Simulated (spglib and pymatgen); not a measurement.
Simulated powder pattern, Cu Kα1, λ = 1.54056 Å (kinematic, ideal powder, no thermal factors, no anomalous dispersion; the 14 strongest lines at most, above 1 %, up to 2θ = 90°):

```tsv
2θ (°)	I/Imax (%)
19.08	50
22.06	27
31.40	100
37.00	31
38.71	9.1
45.00	18
49.29	14
50.66	13
55.90	38
59.62	11
65.53	11
68.94	11
70.06	6.6
74.47	16
```

Which structure gives this pattern?
(A) TlBr2, Pnna (No. 52), a = 8.0844 Å, b = 10.4123 Å, c = 10.6033 Å, α = β = γ = 90.00°
(B) Ca2Ni7, R-3m, hexagonal axes (No. 166), a = b = 4.9885 Å, c = 35.8526 Å, α = β = 90.00°, γ = 120.00°
(C) Ca3Tl, Fm-3m (No. 225), a = b = c = 8.0517 Å, α = β = γ = 90.00°
(D) Ca3Cd2, P4₂/mnm (No. 136), a = b = 8.7946 Å, c = 8.0705 Å, α = β = γ = 90.00°

C, Ca3Tl, Fm-3m (No. 225), a = b = c = 8.0517 Å, α = β = γ = 90.00°

Other candidates: Ca2Ni7, DFT-relaxed, Materials Project mp-1105997; TlBr2, DFT-relaxed, Materials Project mp-27398; Ca3Cd2, DFT-relaxed, Materials Project mp-18167.

Structure: Materials Project mp-30482, relaxed with DFT. Analysis: spglib and pymatgen, 0.01 Å.
